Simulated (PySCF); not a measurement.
Gas-phase reaction: SiH₂ClNH₂ + 3 SiN + 3 Cl = 2 N₂ + 4 SiHCl

Computed with PySCF (xtb for GFN2) and rigid-rotor harmonic-oscillator thermochemistry at 1 bar. † marks an energy on the PBE0/def2-TZVP geometry and frequencies; other levels use their own. Open shells (unrestricted): SiN (multiplicity 2), Cl (multiplicity 2, electronic degeneracy 6); the rest are closed-shell singlets. GFN2 has no spin-polarisation term. Spin-orbit splitting is ignored; it lowers the true energy and changes the entropy of Cl. B3LYP is the form with VWN-RPA correlation. SiH₂ClNH₂, SiHCl: computed as isolated molecules; such fragments, hydroxides, amides, oligomers or adducts are transient or little studied in the gas. The harmonic model lacks anharmonicity and excited electronic states, which grow with temperature; levels with a mode under 35 cm⁻¹ are left out. Internal rotation in SiH₂ClNH₂ is treated as a harmonic vibration of one conformer, which makes the entropy rough.

ΔH° and ΔS° at 298 K: B3LYP/def2-TZVP† -1306 kJ, -60 J/K; GFN2-xTB -761 kJ, -64 J/K; PBE0/def2-QZVP† -1321 kJ, -60 J/K; PBE0/def2-SVP† -1355 kJ, -60 J/K.

With the heat capacities included, give log10 K (1 bar) at 1000, 1200, 1400, 1600, 2500 K from B3LYP/def2-TZVP†, GFN2-xTB, PBE0/def2-QZVP†, PBE0/def2-SVP†.


| T (K) | B3LYP/def2-TZVP† | GFN2-xTB | PBE0/def2-QZVP† | PBE0/def2-SVP† |
|---|---|---|---|---|
| 1000 | 64.8 | 36.2 | 65.6 | 67.3 |
| 1200 | 53.3 | 29.5 | 54.0 | 55.4 |
| 1400 | 45.1 | 24.7 | 45.6 | 46.9 |
| 1600 | 38.9 | 21.0 | 39.4 | 40.5 |
| 2500 | 23.2 | 11.8 | 23.5 | 24.2 |
